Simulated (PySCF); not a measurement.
Gas-phase reaction: Ga₂H₆ + 2 CH + C₄H₁₀ (n-butane) = 2 Ga(CH₃)₃

Method: PySCF energies plus ideal-gas RRHO corrections (1 bar). † marks an energy on the PBE0/def2-TZVP geometry and frequencies. Open shells (unrestricted): CH (multiplicity 2); the rest are closed-shell singlets. Spin-orbit splitting is ignored; it lowers the true energy and changes the entropy of CH. Ga: all electrons, no relativistic terms. Ga₂H₆: computed as isolated molecules; such fragments, hydroxides, amides, oligomers or adducts are transient or little studied in the gas. Warning, spin contamination: CH (PBE/def2-TZVP†, PBE0/def2-SVP†, LDA/def2-TZVP†, ωB97M-V/def2-TZVP†).

ωB97M-V/def2-TZVP† gives ΔH°(298 K) = -1272 kJ.

Problem. What do PBE/def2-TZVP†, LDA/def2-TZVP†, PBE0/def2-SVP† give?

Solution. PBE/def2-TZVP†: -1315 kJ; LDA/def2-TZVP†: -1448 kJ; PBE0/def2-SVP†: -1295 kJ. For scale, ΔH°(298 K) is -1272 kJ at this level, -1265 kJ at ωB97X-V/def2-TZVP†, and runs from -1448 to -1239 kJ over the 12 levels computed.
